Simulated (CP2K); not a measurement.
Input and output of a self-consistent single point for a (001) slab of AlCo (cut from a parent of space group no. 221; 6 atoms in the cell) (CP2K).

Level of theory: PBE, GPW, DZVP-MOLOPT-SR-GTH basis, GTH-PBE potentials (GTH_POTENTIALS) (CP2K).

The change in words: atoms moved at random. Reference geometry:
```
CELL_PARAMETERS angstrom
      2.77485     0.00000     0.00000
      0.00000     2.77485     0.00000
      0.00000     0.00000    23.04850
ATOMIC_POSITIONS crystal
  Al 0.00000 0.00000 0.40826
  Al 0.00000 0.00000 0.53058
  Al 0.00000 0.00000 0.65291
  Co 0.50000 0.50000 0.34709
  Co 0.50000 0.50000 0.46942
  Co 0.50000 0.50000 0.59174
```

Reference input (self-consistent single point, DFT PBE, GPW, DZVP-MOLOPT-SR-GTH basis, GTH-PBE potentials (GTH_POTENTIALS)): CUTOFF = 600 Ry; REL_CUTOFF = 60 Ry; SMEAR/METHOD = GAUSSIAN; SIGMA = 0.136 eV; KPOINTS/SCHEME = MONKHORST-PACK 12 12 1; GAMMA_CENTERED = T; XC_FUNCTIONAL = PBE; Al/BASIS_SET = DZVP-MOLOPT-SR-GTH-q3; Al/POTENTIAL = GTH-PBE-q3; Co/BASIS_SET = DZVP-MOLOPT-SR-GTH-q17; Co/POTENTIAL = GTH-PBE-q17; METHOD = GPW. This run's input differs from it in these lines:

```diff
@@ -70,8 +70,8 @@
       SCALED
-      Al       0.00000000     0.00000000     0.40825700
-      Al       0.00000000     0.00000000     0.53058100
-      Al       0.00000000     0.00000000     0.65290600
-      Co       0.50000000     0.50000000     0.34709400
-      Co       0.50000000     0.50000000     0.46941900
-      Co       0.50000000     0.50000000     0.59174300
+      Al      -0.01537600     0.00489000     0.40714800
+      Al       0.00905500     0.00347200     0.53072400
+      Al       0.00510800    -0.02905200     0.65223300
+      Co       0.50540200     0.49743700     0.34633900
+      Co       0.50061300     0.49988700     0.47153900
+      Co       0.49519900     0.52336500     0.59201800
     &END COORD
```

Log, with long lists cut:

```
 SCF WAVEFUNCTION OPTIMIZATION

  Step     Update method      Time    Convergence         Total energy    Change
     1 NoMix/Diag. 0.20E+00      -     1.61734131      -444.2949190867 -4.44E+02
     2 Broy./Diag. 0.20E+00      -     0.35880141      -432.0415816937  1.23E+01
     3 Broy./Diag. 0.20E+00      -     0.46470881      -444.1826438516 -1.21E+01
     4 Broy./Diag. 0.20E+00      -     0.26895010      -443.3648065763  8.18E-01
     5 Broy./Diag. 0.20E+00      -     0.10447913      -442.9346601375  4.30E-01
     6 Broy./Diag. 0.20E+00      -     0.17505019      -443.1054921639 -1.71E-01
   [... 47 lines left out ...]
    54 Broy./Diag. 0.20E+00      -     0.00000016      -442.5737515706 -2.79E-07
    55 Broy./Diag. 0.20E+00      -     0.00000022      -442.5737515410  2.96E-08
    56 Broy./Diag. 0.20E+00      -     0.00000011      -442.5737516551 -1.14E-07
    57 Broy./Diag. 0.20E+00      -     0.00000007      -442.5737514417  2.13E-07
  *** SCF run converged in    57 steps ***

  Overlap energy of the core charge distribution:               0.00000000000091
  Self energy of the core charge distribution:               -705.87268600770699
  Core Hamiltonian energy:                                    197.39530868640415
  Hartree energy:                                             113.55948627031439
  Exchange-correlation energy:                                -47.65365750443068
  Smearing free energy correction:                             -0.00220288619295
  Fermi energy:                                                 0.07862102380387

  Total energy:                                              -442.57375144169811
  Total energy (extrapolated to sigma->0):                   -442.57264999860166

                     Mulliken Population Analysis

   [... lines left out ...]

 STRESS| Analytical stress tensor [bar]
 STRESS|                        x                   y                   z
 STRESS|      x        1.21646715105E+04  -9.98169088656E+02  -2.40181133522E+02
 STRESS|      y       -9.98169088656E+02   1.11782167217E+04   4.52872020314E+03
 STRESS|      z       -2.40181133522E+02   4.52872020314E+03   3.09456348027E+04
 STRESS| 1/3 Trace                                             1.80961743450E+04
```

The run converged in 57 iterations. Against the reference run the free energy goes up by 13.0 meV/atom and the largest force goes from 0.889 to 1.121 eV/Å.

The starting cell comes from a database of computed structures (which also holds hypothetical and non-ambient phases and stackings), without a prior relaxation at this level. The slab is cut from that crystal, and its faces are unrelaxed. Its lattice was rescaled in the plane by a random factor within 2.5 % of one. For this run, on top of that: atoms moved at random. Spin polarisation is off. The two faces of this cut differ, and no dipole correction was used. Values carry the incompleteness of an atom-centred basis. Forces in this geometry exceed 1 eV/Å.

Cost on one core of a shared machine: roughly 3 min.
